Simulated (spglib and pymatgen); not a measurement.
Space group P2₁/c (No. 14); a = 6.0895 Å, b = 7.7941 Å, c = 8.9387 Å, α = γ = 90.00°, β = 109.93°

```
atom  site  symmetry       x       y       z
----  ----  --------  ------  ------  ------
Ca      2a        -1  0.0000  0.0000  0.0000
H       4e         1  0.1097  0.4399  0.1946
H       4e         1  0.0962  0.0716  0.3521
H       4e         1  0.4189  0.7716  0.0305
H       4e         1  0.5823  0.2984  0.2970
Cl      4e         1  0.2983  0.2840  0.0660
O       4e         1  0.0068  0.5048  0.2387
O       4e         1  0.3180  0.8088  0.0903
```

Problem. Do the factor-group analysis of the Γ-point phonons.

Solution. Point group 2/m, 30 atoms in the primitive cell, 90 modes. Γ = 21Ag + 21Bg + 24Au + 24Bu. Acoustic: Au + 2Bu. IR active: 23Au + 22Bu. Raman active: 21Ag + 21Bg. Silent: none. (Labels as in phonopy's character tables, standard setting.)

The structure is the DFT-relaxed one (GGA, GGA+U or r2SCAN) of Materials Project entry mp-24384. (spglib and pymatgen; tolerance 0.01 Å.)
